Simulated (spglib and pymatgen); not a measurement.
Space group P6/mmm (No. 191); a = 5.694 Å, b = 5.694 Å, c = 3.856 Å, α = 90.00°, β = 90.00°, γ = 120.00°

| atom | site | symmetry | x | y | z |
|---|---|---|---|---|---|
| La | 1a | 6/mmm | 0.0000 | 0.0000 | 0.0000 |
| Ge | 2c | -6m2 | 0.3333 | 0.6667 | 0.0000 |
| Ir | 3g | mmm | 0.5000 | 0.5000 | 0.5000 |

Task: List the strongest reflections for Cu Kα radiation (λ = 1.54184 Å).

Result: Simulated powder pattern, Cu Kα, λ = 1.54184 Å (kinematic, ideal powder, no thermal factors, no anomalous dispersion; the 30 strongest lines at most, above 1 %, up to 2θ = 90°):

```
2θ (°)  I/Imax (%)         hkl
------  ----------  ----------
17.99           25  (1 0 -1 0)
23.07           21      (0001)
29.41           54  (1 0 -1 1)
31.42          3.2  (1 1 -2 0)
36.44          100  (2 0 -2 0)
39.34           91  (1 1 -2 1)
43.57           82  (2 0 -2 1)
47.14           30      (0002)
48.86          4.0  (2 1 -3 0)
50.85          3.6  (1 0 -1 2)
54.70           20  (2 1 -3 1)
61.01           46  (2 0 -2 2)
61.31           25  (3 0 -3 1)
65.58           34  (2 2 -4 0)
68.62          1.5  (3 1 -4 0)
70.24          2.8  (2 1 -3 2)
70.52          7.0  (2 2 -4 1)
73.46          8.4  (3 1 -4 1)
73.71          1.0      (0003)
76.61          3.8  (1 0 -1 3)
77.41           12  (4 0 -4 0)
82.07           14  (4 0 -4 1)
82.31           11  (1 1 -2 3)
84.63           35  (2 2 -4 2)
85.13           13  (2 0 -2 3)
87.43          1.6  (3 1 -4 2)
```

The structure is the DFT-relaxed one (GGA, GGA+U or r2SCAN) of Materials Project entry mp-1018746. Worked out with spglib and pymatgen to 0.01 Å.
